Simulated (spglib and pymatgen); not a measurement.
Total pair distribution g(r) of the ideal crystal, all pairs weighted alike, broadened by a Gaussian of σ = 0.08 Å:

| r (Å) | g(r) |
|---|---|
| 2.1 | 0.00 |
| 2.2 | 0.01 |
| 2.3 | 0.40 |
| 2.4 | 2.61 |
| 2.5 | 4.03 |
| 2.6 | 2.02 |
| 2.7 | 1.72 |
| 2.8 | 1.74 |
| 2.9 | 1.59 |
| 3.0 | 1.27 |
| 3.1 | 1.02 |
| 3.2 | 1.85 |
| 3.3 | 1.47 |
| 3.4 | 0.53 |
| 3.5 | 0.07 |
| 3.6 | 0.00 |
| 3.7 | 0.00 |
| 3.8 | 0.00 |
| 3.9 | 0.01 |
| 4.0 | 0.13 |
| 4.1 | 0.48 |
| 4.2 | 1.81 |
| 4.3 | 2.87 |
| 4.4 | 1.78 |
| 4.5 | 1.00 |
| 4.6 | 0.46 |
| 4.7 | 1.13 |
| 4.8 | 1.78 |
| 4.9 | 2.14 |
| 5.0 | 1.45 |
| 5.1 | 0.27 |
| 5.2 | 0.01 |
| 5.3 | 0.02 |
| 5.4 | 0.34 |
| 5.5 | 1.24 |
| 5.6 | 1.46 |
| 5.7 | 1.45 |
| 5.8 | 1.50 |
| 5.9 | 1.65 |
| 6.0 | 0.91 |

Pick the candidate that matches the pair distribution.
A) LiPrSn, P6₃mc (No. 186), a = b = 9.5976 Å, c = 7.7643 Å, α = β = 90.00°, γ = 120.00°
B) Hf5NiSn3, P6₃/mcm (No. 193), a = b = 8.5838 Å, c = 5.8536 Å, α = β = 90.00°, γ = 120.00°
C) PrNi5Sn, P6₃/mmc (No. 194), a = b = 4.9313 Å, c = 19.7481 Å, α = β = 90.00°, γ = 120.00°
D) Dy6Ni2Sn, Immm (No. 71), a = 9.2980 Å, b = 9.6661 Å, c = 10.1705 Å, α = β = γ = 90.00°

C, PrNi5Sn, P6₃/mmc (No. 194), a = b = 4.9313 Å, c = 19.7481 Å, α = β = 90.00°, γ = 120.00°

Other candidates: Hf5NiSn3, DFT-relaxed, Materials Project mp-1212523; LiPrSn, DFT-relaxed, Materials Project mp-1191159; Dy6Ni2Sn, DFT-relaxed, Materials Project mp-1106355.

The structure is the DFT-relaxed one (GGA, GGA+U or r2SCAN) of Materials Project entry mp-1193428. Analysis: spglib and pymatgen, 0.01 Å.
